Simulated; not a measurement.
# Optical spectrum of BaTiO3 (P4mm) with electron-hole interaction

Wanted: the optical gap of BaTiO3 (P4mm), as against its quasiparticle gap.

Main program and level: unnamed code; G0W0 and the Bethe-Salpeter equation on r2SCAN, plane waves, PAW.

The database entry behind the starting cell differs from later determinations by our own check (c/a about 0.6 % short), so it need not match the best structure at ambient conditions.

## (1) The structure

It takes space group P4mm (No. 99, tetragonal). Conventional cell: a = 4.000 Å, b = 4.000 Å, c = 4.018 Å, α = 90.00°, β = 90.00°, γ = 90.00°. Nearest to Ba lie 12 O at 2.79 to 2.88 Å. Ti has 6 O at 1.89 to 2.13 Å nearest. Nearest to O lie 2 Ti at 1.89 to 2.13 Å and 4 Ba at 2.83 Å. Nearest to O lie 2 Ti at 2.00 Å and 4 Ba at 2.79 to 2.88 Å. Farther neighbours and most contacts between anions are not listed.

The cell and positions come from the Crystallography Open Database and are kept as given unless a step says otherwise. Spin-orbit coupling is left out unless a step names it. The default PAW set here is soft_2. Its files were made with PBE.

## (2) G0W0 for the gap opening

Now the one-shot GW correction: screening in the RPA, then the self-energy of the levels asked for.

This step: G0W0 on r2SCAN, plane waves, PAW.

The input, input.yaml:

```yaml
crystal:
  lattice:
    - [3.9998, 0.0, 0.0]
    - [0.0, 3.9998, 0.0]
    - [0.0, 0.0, 4.018]
  atoms:
    - { symbol: Ba, position: [0.0, 0.0, 0.0] }
    - { symbol: Ti, position: [0.5, 0.5, 0.49] }
    - { symbol: O, position: [0.5, 0.5, 0.019] }
    - { symbol: O, position: [0.5, 0.0, 0.517] }
    - { symbol: O, position: [0.0, 0.5, 0.517] }
kpoints:
  mp_grid: { grid: [4, 4, 4] }
hamiltonian:
  xc: r2scan
scf:
  occupations: { method: fixed }
gw:
  n_empty_bands: 509
  ecut_chi: 230.0
  qp_bands: [v2, c2]
  qp_kpoints: band_edges
  screening: { model: contour_deformation }
```

On the command line:

```
> dft run input.yaml --threads 2 --pin off --max-ram 92160MiB --backend cuda --events-out ev --progress --plain --runs-dir out --devices 1 --max-vram 13GiB  # rebuilt from the run's record
```

Numbers of over 12 decimals in the logs are rounded to 6 here.

What it wrote:

```text
GPUs: using 1 of 1 available (devices: 1).
Engine: dft, x86_64-unknown-linux-gnu
Pseudopotentials: kind: paw
Pseudopotential: Ba, paw, valence charge 10, recommended cutoff 500 eV (meta_gga), Ba.paw
Pseudopotential: Ti, paw, valence charge 12, recommended cutoff 500 eV (meta_gga), Ti.paw
Pseudopotential: O, paw, valence charge 6, recommended cutoff 500 eV (meta_gga), O.paw
Functional definition: r2SCAN
  parameter k0 = 0.174
  parameter k1 = 0.065
  parameter a1 = 4.9479
  exchange = r2scan_x(k0 = k0, k1 = k1, a1 = a1)
  correlation = r2scan_c
device memory: the entry about to start is reckoned to put 1.0 GiB on a device that reports 56.1 GiB free (of which the cap on the GPU budget leaves the run 13.0 GiB)
GPU FFT provider: cuFFT
GPU libraries: cuBLAS 13.8.2, cuFFT 12.4.0, cuSOLVER 12.3.4
Crystal: 5 atoms, lattice volume = 64.282 Å³
Basis set: ecut = 500 eV, 1647 PW (Γ), exchange–correlation on 120×120×120 points (64 copies of the dense FFT grid, shifted against one another)
Bands: 25, of which v1, the nominal top of the filled ones, is band 20 counted from 1 (19 counted from 0)
Symmetry: 8 space group operations
Space group: P4mm (ITA 99), of the structure as read, at distance tolerance 4.0e-5 Å
k-points: 18 of 64 (time reversal used)
Non-local potential: Ba, projectors of the file, l = 0: 3, l = 1: 2, l = 2: 2, l = 3: 2
Non-local potential: Ti, projectors of the file, l = 0: 3, l = 1: 2, l = 2: 3, l = 3: 1
Non-local potential: O, projectors of the file, l = 0: 2, l = 1: 2, l = 2: 1
PAW form: soft (Blöchl's): semilocal exchange-correlation on the pseudo side does not see the compensation charge
[...]
gw.qp_kpoints: band_edges: 12 of 18 stored k-points solved, in 1 pass; an edge of the gap read off the rows below is read off those points alone
    valence top: of the k-points left out ik 13 came nearest to being solved in a further pass, in band 20 (counted from 1, as in the quasiparticle table): it holds the edge there only if its correction is more favourable than any solved in that band by at least 0.516 eV; those differ by 0.057 eV
    conduction bottom: of the k-points left out ik 4 came nearest to being solved in a further pass, in band 21 (counted from 1, as in the quasiparticle table): it holds the edge there only if its correction is more favourable than any solved in that band by at least 0.908 eV; those differ by 0.093 eV
    ik  band        ε_KS         Σx   Σc(E_QP)       V_xc       Z   E_QP_lin       E_QP  E_QP is
     0    19      9.7373   -25.7846     3.9294   -21.5531  0.7305     9.4335     9.4352  root
     0    20      9.7373   -25.7846     3.9294   -21.5531  0.7305     9.4335     9.4352  root
     0    21     12.1707   -12.5249    -6.6766   -20.0190  0.7366    13.0007    12.9882  root
     0    22     12.3742   -12.9577    -6.4261   -20.2167  0.7357    13.2199    13.2069  root
     1    19      9.5023   -25.7349     4.0581   -21.3633  0.7281     9.1869     9.1888  root
     1    20      9.5023   -25.7349     4.0581   -21.3633  0.7281     9.1869     9.1888  root
     1    21     12.2296   -12.6390    -6.7626   -20.2352  0.7341    13.0763    13.0630  root
     1    22     13.1869   -13.9822    -6.6743   -21.5383  0.7162    14.0861    14.0686  root
[...]
17    19      9.9071   -25.8971     4.3910   -21.2205  0.7216     9.6198     9.6214  root
    17    20      9.9935   -25.9327     4.4168   -21.2429  0.7202     9.7190     9.7205  root
    17    21     14.5285   -14.6045    -7.8102   -23.3164  0.6752    15.4584    15.4302  root
    17    22     14.5285   -14.6045    -7.8102   -23.3164  0.6752    15.4584    15.4302  root
[key lines of the parts left out:]
SCF converged after 9 iterations
Free energy (F): -10183.797257 eV
Fermi energy:    9.993473 eV
```

It took 61 s on 1 × NVIDIA H100 80GB HBM3 (shared by 6 runs) with 2 threads of AMD EPYC 7R13 (Zen 3), shared host; peak memory 2.2 GiB; 1.8 min of CPU time.

This step gave:

| Quantity | Value |
| --- | --- |
| bands summed | 529 |
| RPA ε∞ on this mesh (eigenvalues) | 5.443, 5.712, 5.712 |
| plane waves in the screening matrix | 485 |
| q-points in the mesh | 64 |
| G0W0 gap on the mesh | 3.268 eV |
| k of the valence top | -0.5, -0.5, -0.5 |
| k of the conduction bottom | 0, 0, 0 |
| starting gap on the mesh | 2.177 eV |
| Z at the valence top | 0.7202 |
| Z at the conduction bottom | 0.7366 |
| least direct G0W0 gap on the computed points | 3.553 eV |

The gap on the mesh goes from 2.18 eV to 3.27 eV, a correction of +1.09 eV. Between the two edge states, bare exchange in place of the xc potential would open the gap by 12.18 eV, and correlation takes back 11.09 eV.

The least gap on the mesh changes by +1.090 eV and the levels at the start's least direct gap part by 1.120 eV; the latter is taken as a rigid shift (scissors) of the empty bands in the next step.

## (3) Excitons and spectrum

Optical absorption needs the electron-hole interaction, solved here in a basis of vertical transitions on the mesh. The screening is rebuilt for this mesh, statically, with 104 empty bands and 150 eV, which need not match the G0W0 run that gave the shift.

This step: Bethe-Salpeter equation with static RPA screening on r2SCAN, plane waves, PAW.

input.yaml, the sections that differ from step 2:

```yaml
kpoints:
  mp_grid: { grid: [6, 6, 6] }
gw:
  n_empty_bands: 104
  ecut_chi: 150
  qp_bands: [v1, c1]
  qp_kpoints: []
  bse:
    transition_bands: [v8, c5]
    qp_source: scissors
    spin: both
    broadening: 0.15
    e_max: 10
    de: 0.1
    n_excitons: 12
    scissors: 1.12
# crystal, hamiltonian, scf: as in step 2
```

What it wrote:

```text
GPUs: using 1 of 1 available (devices: 1).
[...]
GPU FFT provider: cuFFT
GPU libraries: cuBLAS 13.8.2, cuFFT 12.4.0, cuSOLVER 12.3.4
Crystal: 5 atoms, lattice volume = 64.282 Å³
Basis set: ecut = 500 eV, 1647 PW (Γ), exchange–correlation on 120×120×120 points (64 copies of the dense FFT grid, shifted against one another)
Bands: 25, of which v1, the nominal top of the filled ones, is band 20 counted from 1 (19 counted from 0)
[... 1 set-up line left out ...]
[...]
k-points: 40 of 216 (time reversal used)
[...]
GPU buffer pool allocated for 27000 grid points (all kernels)
[...]
SCF iter   1: F=—  HF=-10183.709967 eV  |F-HF|=—  |Δ(HF+E_count)|=         —  Δρ=2.16e-2  dr2=3.78e-1  dr2_τ=2.40e-1  ethr=1.77e-3  ⟨swp⟩=4.6  Hψ=4273  notcnv=0  defer=76
[...]
SCF iter   9: F=-10183.806469 eV  HF=-10183.806469 eV  |F-HF|=1.14e-8  |Δ(HF+E_count)|=   2.65e-8  Δρ=4.40e-6  dr2=1.36e-8  dr2_τ=2.65e-10  ethr=2.50e-10  ⟨swp⟩=7.0  Hψ=3872  notcnv=0
SCF 1 converged in 9 iterations: F = -10183.806469 eV  dr2 = 1.36e-8
[...]
NSCF: frozen V_eff on 40 k-points, pencils in batches of 32, up to order 100
[...]
NSCF: frozen V_eff on 40 k-points
G₀W₀ screening: q 1/40
[... further progress lines ...]
BSE kernel: spin channel 1/2
BSE solve: spin channel 1/2
BSE kernel: spin channel 2/2
BSE solve: spin channel 2/2
SCF converged after 9 iterations
Free energy (F): -10183.806469 eV
[...]
Internal energy: -10183.806469 eV  (E = F + TS)
E sigma→0 (E₀):  -10183.806469 eV
Fermi energy:    9.992081 eV
[...]
--- Band table (eV; the first three rows and the last of 40) ---
  k-point 0: bands = [... 16 lower, 8.8055, 9.7105, 9.7360, 9.7360, 12.1780, 12.3806, 12.3806, 14.3031, ... 1 higher]
  k-point 1: bands = [... 16 lower, 8.6047, 9.1668, 9.6136, 9.6136, 12.2072, 12.8059, 12.8059, 14.3025, ... 1 higher]
  k-point 2: bands = [... 16 lower, 8.2498, 8.4047, 9.3972, 9.3972, 12.2672, 13.5573, 13.5573, 14.3029, ... 1 higher]
  k-point 39: bands = [... 16 lower, 7.6147, 9.9047, 9.9047, 9.9921, 14.5352, 14.5352, 14.5388, 17.2631, ... 1 higher]
--- G₀W₀: static screening alone, 216 q-points, 104 empty bands' worth ---
[...]
bands read: the sum over 124 bands ends inside a degenerate multiplet in 2 slots, whose members it reads at an even weight; the widest, k=0: bands 124 to 125 (counted from 1) at 1/2 each
  no quasiparticle row is asked (gw.qp_kpoints: []): no self-energy is formed
--- BSE, the full Hamiltonian: transition bands 13..25 (1-based), QP source scissors Δ = 1.1200 eV, η = 0.1500 eV ---
  direct gap over the transition bands E_g = 3.5620 eV
  independent-particle ε₂ (isotropic): the first peak in photon energy that reaches 0.5 of the largest value on the photon grid stands at 5.2000 eV
  singlet: D = 8648 transitions (at most N_k N_v N_c = 216·8·6), matrices of 149.60 MB by symmetry, their asymmetry as assembled 1.70e-13
    solver: dense (8648 poles)
    ε₂ (isotropic): the first peak in photon energy that reaches 0.5 of the largest value on the photon grid stands at 4.3000 eV
    lowest excitons Ω (binding E_g − Ω): Ω1 = 3.2171 eV (0.3448 eV) Ω2 = 3.2171 eV (0.3448 eV) Ω3 = 3.2818 eV (0.2801 eV)
  triplet (exchange-off; dark — its exciton energies are the physical product): D = 8648 transitions (at most N_k N_v N_c = 216·8·6), matrices of 149.60 MB by symmetry, their asymmetry as assembled 1.71e-13
    solver: dense (8648 poles)
[...]
```

The job ended after 75 s (1 × NVIDIA H100 80GB HBM3 (shared by 6 runs) with 2 threads; peak memory 2.1 GiB).

This step gave:

* RPA ε∞ on this mesh (eigenvalues): 5.268, 5.563, 5.563
* lowest singlet exciton: 3.217 eV
* binding of the lowest state below the direct gap: 0.3448 eV
* first strong exciton (over a fiftieth of the strongest listed): 3.217 eV
* direct gap of the transition levels: 3.562 eV
* transitions in the window: 8648
* lowest triplet exciton: 3.207 eV
* triplet binding: 0.3553 eV

The binding is 1.1 times the screened Coulomb term of one mesh cell (0.31 eV), so it is not shown settled.

The lowest singlet stands at 3.217 eV, 0.345 eV under the least direct gap on its mesh.

Singlet. Lines of the exciton spectrum (strongest = 100):

| position (eV) | lines merged | label | weight, relative |
| --- | --- | --- | --- |
| 3.217 | 2 | binding 0.345 eV | 77 |
| 3.282 | 1 | binding 0.280 eV | 0.0 |
| 3.427 | 2 | binding 0.135 eV | 0.4 |
| 3.428 | 1 | binding 0.134 eV | 0.0 |
| 3.434 | 2 | binding 0.128 eV | 100 |
| 3.443 | 1 | binding 0.119 eV | 0.0 |
| 3.444 | 2 | binding 0.118 eV | 1.1 |
| 3.446 | 1 | binding 0.116 eV | 24 |

Labels count from the least direct gap. A state built on deeper or higher bands can be bound though it lies near or above that gap.

The ε₂ has structure finer than the step of the table below, so its rows give means over 0.5 eV, whole bins alone (the curve runs from 0 to 10 eV). Peaks (eV: height): BSE xx=yy 4.30: 8.84, 7.20: 4.24; BSE zz 4.40: 8.26, 5.40: 5.07, 7.40: 3.64; no interaction, no local fields xx=yy 5.70: 7.38, 7.80: 3.25; no interaction, no local fields zz 5.80: 8.37.

Lorentzian half-width 0.15 eV; transition window only. Limits: finite bands, cutoff and mesh; no spin-orbit coupling; exciton not shown settled in the k mesh. ε₂ against photon energy; means over each step:

| photon energy (eV) | BSE xx=yy | BSE zz | no interaction, no local fields xx=yy | no interaction, no local fields zz |
| --- | --- | --- | --- | --- |
| 0.5 | 0.0230 | 0.0166 | 0.0116 | 0.0102 |
| 1.0 | 0.0507 | 0.0359 | 0.0247 | 0.0215 |
| 1.5 | 0.0911 | 0.0623 | 0.0412 | 0.0354 |
| 2.0 | 0.164 | 0.105 | 0.0648 | 0.0543 |
| 2.5 | 0.355 | 0.192 | 0.105 | 0.0836 |
| 3.0 | 1.64 | 0.511 | 0.198 | 0.138 |
| 3.5 | 4.48 | 2.26 | 0.696 | 0.316 |
| 4.0 | 6.70 | 4.64 | 1.62 | 0.982 |
| 4.5 | 7.06 | 7.02 | 3.30 | 2.58 |
| 5.0 | 4.10 | 4.64 | 5.64 | 4.77 |
| 5.5 | 3.89 | 4.30 | 6.81 | 7.01 |
| 6.0 | 3.05 | 3.47 | 5.80 | 6.50 |
| 6.5 | 2.88 | 2.63 | 3.49 | 3.99 |
| 7.0 | 2.87 | 2.82 | 3.01 | 3.11 |
| 7.5 | 2.72 | 3.04 | 2.51 | 2.82 |
| 8.0 | 1.71 | 2.07 | 2.87 | 2.95 |
| 8.5 | 1.14 | 1.42 | 2.65 | 2.77 |
| 9.0 | 0.712 | 0.989 | 2.31 | 2.29 |
| 9.5 | 0.478 | 0.703 | 1.79 | 2.10 |

Lorentzian half-width 0.15 eV; transition window only. Table of ε₁ by photon energy:

| photon energy (eV) | BSE xx=yy | BSE zz | no interaction, no local fields xx=yy | no interaction, no local fields zz |
| --- | --- | --- | --- | --- |
| 0.0 | 3.96 | 3.56 | 3.42 | 3.32 |
| 0.5 | 4.00 | 3.58 | 3.44 | 3.34 |
| 1.0 | 4.12 | 3.67 | 3.50 | 3.39 |
| 1.5 | 4.34 | 3.83 | 3.61 | 3.49 |
| 2.0 | 4.74 | 4.09 | 3.78 | 3.63 |
| 2.5 | 5.49 | 4.55 | 4.05 | 3.85 |
| 3.0 | 7.27 | 5.45 | 4.50 | 4.20 |
| 3.5 | 6.26 | 6.44 | 5.36 | 4.81 |
| 4.0 | 5.29 | 6.07 | 5.74 | 5.63 |
| 4.5 | 0.341 | 2.17 | 6.51 | 6.31 |
| 5.0 | -0.203 | 0.509 | 5.49 | 6.68 |
| 5.5 | -0.210 | -0.0382 | 3.25 | 4.44 |
| 6.0 | 0.0187 | -0.528 | -0.850 | -0.552 |
| 6.5 | -0.366 | -0.348 | -0.501 | -0.504 |
| 7.0 | 0.735 | 0.291 | -0.730 | -0.403 |
| 7.5 | -1.71 | -0.997 | 0.688 | -0.00324 |
| 8.0 | -1.08 | -0.958 | -0.245 | -0.485 |
| 8.5 | -0.967 | -1.06 | -0.374 | -0.301 |
| 9.0 | -0.920 | -0.855 | -0.535 | -0.663 |
| 9.5 | -0.597 | -0.719 | -1.40 | -1.29 |
| 10.0 | -0.272 | -0.398 | -1.22 | -1.30 |

## (4) Outcome

- direct gap of the transition levels: 3.562 eV
- lowest singlet exciton: 3.217 eV (not shown settled in the k mesh)
- binding of the lowest state below the direct gap: 0.345 eV (not shown settled in the k mesh)
- first strong exciton (over a fiftieth of the strongest listed): 3.217 eV (not shown settled in the k mesh)
- lowest triplet exciton: 3.207 eV (not shown settled in the k mesh)
- BSE settings: 6×6×6 mesh, bands v8 to c5, scissors 1.12 eV, screening to 150 eV, broadening 0.15 eV
- known limits: not at the basis limit; no spin-orbit coupling; coarse k mesh

What this shows: The lowest singlet lies at 3.217 eV, 0.345 eV below the direct gap of 3.562 eV and is bright. The lowest triplet lies 10 meV below the lowest singlet; electron-hole exchange lifts the singlet. Averaged over the axes and within the window, the tallest peak of ε₂ lies at 5.7 eV without the electron-hole interaction and at 4.3 eV with it (not always the same feature), and its height goes from 7.7 to 8.2; the share of the area under ε₂ that lies below the direct gap goes from 1 % (broadening alone) to 9 %. One cell of this mesh carries a screened Coulomb term of about 0.31 eV (Madelung constant of a cube times e² over ε∞ and the supercell's size, a rough estimate for this lattice), and the binding is 1.1 times that, so this mesh alone does not show it settled. A rigid shift treats all transitions alike. In the G0W0 table the openings from the upper filled bands to the empty bands at the same k run from +1.12 to +1.30 eV (median +1.20), where the shift is +1.12 eV, so peaks stand off by such differences. Screening is static and electronic alone, with no phonons, and the spectrum holds only transitions inside the band window. The 4×4×4 mesh is coarse for this cell (its supercell is 16 Å along the shortest edge). The RPA ε∞ on it, from the r2SCAN start, is 5.44 and 5.71; such meshes misread the long-range screening, most where the gap is narrow. The many-body steps are scalar-relativistic: spin-orbit coupling is not in them.

[Paths, hosts, dates, memory and timing lines, banners, echoed tables and standing remarks are left out of the program output.]

[Logs are printed without paths, hosts, clocks, repeated set-up lines and the standing remarks that a program may print on its own settings, such as how far it seeks lower states.]

[Runs of the session that timed out or met a known fault of the program may be left out.]

[Cells called generated may have been cut or substituted from an entry of the Crystallography Open Database or the Materials Project.]

[Hosts, paths, dates, database ids (printed as entryN), source tags and the programs' standing remarks are cut or masked in the printed files.]
